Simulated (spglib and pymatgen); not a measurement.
Space group P4₂/mnm (No. 136); a = b = 8.192 Å, c = 7.622 Å, α = β = γ = 90.00°

```
atom  site  symmetry       x       y       z
----  ----  --------  ------  ------  ------
Dy      4d      -4..  0.0000  0.5000  0.2500
Dy      4f      m.2m  0.3492  0.3492  0.0000
Dy      4g      m.2m  0.2983  0.2983  0.5000
Al      8j       ..m  0.1183  0.1183  0.1952
```

In the conventional cell, repeated periodically, the Dy atom at (0.2983, 0.2983, 0.5000) of the first cell is replaced by Sc; no atom relaxes.

What space group results, and how do the sites split?

Orthorhombic, point group mm2 (order 4, from 16), Pearson symbol oS40. Sites in one of the equivalent settings:

Space group Amm2 (No. 38); a = 7.622 Å, b = c = 11.585 Å, α = β = γ = 90.00°

```
atom  site  symmetry       x       y       z
----  ----  --------  ------  ------  ------
Dy      8f         1  0.2500  0.2500  0.2500
Dy      4e       m..  0.5000  0.3492  0.5000
Dy      2a       mm2  0.0000  0.0000  0.3492
Dy      2a       mm2  0.0000  0.0000  0.6508
Dy      4d       m..  0.0000  0.2017  0.0000
Dy      2b       mm2  0.5000  0.5000  0.2017
Sc      2b       mm2  0.5000  0.5000  0.7983
Al      4c       .m.  0.1952  0.0000  0.1183
Al      4c       .m.  0.1952  0.0000  0.8817
Al      8f         1  0.3048  0.3817  0.0000
```

Coordinates from mp-571624 of the Materials Project (computed, not measured). Worked out with spglib and pymatgen to 0.01 Å.
